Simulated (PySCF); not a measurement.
Gas-phase reaction: C2H2 (acetylene) + 2 CH3 ⇌ C4H8 (isobutene)

Energies from PySCF (xtb for GFN2), thermal terms from the rigid-rotor harmonic-oscillator model, ideal gas at 1 bar. 'Table' is the NASA 1993 thermochemical table (part measured, part estimated). † marks an energy on the PBE0/def2-TZVP geometry and frequencies; other levels use their own. CCSD(T) freezes the core. Open shells (unrestricted): CH3 (multiplicity 2); the rest are closed-shell singlets. GFN2 has no spin-polarisation term. CCSD(T) isn't extrapolated to the basis-set limit. The harmonic model lacks anharmonicity and excited electronic states, which grow with temperature; levels with a mode under 35 cm⁻¹ are left out. Internal rotation in C4H8 (isobutene) is treated as a harmonic vibration of one conformer, which makes the entropy rough.

| level | ΔH°(298 K), kJ | minus table | ΔG°(1600 K), kJ |
|---|---|---|---|
| table | -539.1 | - | -50.2 |
| BLYP/def2-TZVP† | -487.9 | 51.2 | 5.4 |
| CCSD(T)/def2-SVP† | -541.8 | -2.7 | -48.6 |
| GFN2-xTB | -696.0 | -156.9 | -208.9 |
| HF/def2-TZVP† | -387.1 | 152.0 | 106.2 |
| PBE/def2-SVP | -584.9 | -45.8 | -91.9 |
| PBE0/def2-QZVP† | -550.2 | -11.1 | -56.9 |
| PBE0/def2-TZVP | -552.4 | -13.3 | -59.2 |
| r2SCAN/def2-TZVP† | -521.5 | 17.6 | -28.3 |
| LDA/def2-TZVP† | -677.3 | -138.2 | -184.0 |
| ωB97X-V/def2-TZVP† | -561.3 | -22.2 | -68.1 |
